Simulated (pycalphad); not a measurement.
Effect of Zr content in Al-Zr

Source of the numbers: pycalphad with the COST 507 light-alloy database (1999); pressure 1 atm. The database dates from 1999; later assessments differ in places, in temperatures and in the compounds included. Amounts are mole fractions of atoms.

```tsv
alloy	liquidus (K)	first solid	solidus (K)	phases at 1100 K
Al-21.75Zr (at.%)	1886	AL3ZR	934	AL3ZR 0.87, liquid 0.13
Al-29Zr (at.%)	1896	AL2ZR	1888	AL3ZR 0.52, AL2ZR 0.48
Al-43.5Zr (at.%)	1862	AL3ZR2	1765	AL3ZR2 0.65, ALZR 0.35
Al-58Zr (at.%)	1768	AL4ZR5	1702	AL2ZR3 0.55, AL4ZR5 0.45
Al-87Zr (at.%)	1951	bcc	1794	hcp 0.77, ALZR3 0.23
```

Database names, with the compositions (at.%) that they take in these runs: AL3ZR: Al 75 Zr 25; AL2ZR: Al 67 Zr 33; AL3ZR2: Al 60 Zr 40; AL4ZR5: Zr 56 Al 44; ALZR: Al 50 Zr 50; AL2ZR3: Zr 60 Al 40; ALZR3: Zr 75 Al 25.
